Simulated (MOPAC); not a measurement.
MOPAC input (PM7):

```
PM7 PRECISE GNORM=0.05 LET XYZ CHARGE=-1 GEO-OK AUX(PRECISION=9) THREADS=1
H5Si2

Si   -0.00252809 1    0.20600786 1    1.26483190 1
Si    0.00028961 1   -0.07169697 1   -1.09448491 1
H    -1.11366971 1   -0.83677321 1    1.45814679 1
H     1.14538885 1   -0.79653817 1    1.45610886 1
H     0.02391269 1   -1.43144842 1   -1.75384508 1
H    -1.18398486 1    0.57133264 1   -1.77157706 1
H     1.15969169 1    0.61307477 1   -1.77369133 1
```

Q: What heat of formation does the run end on?

A: -10.26 kcal/mol.
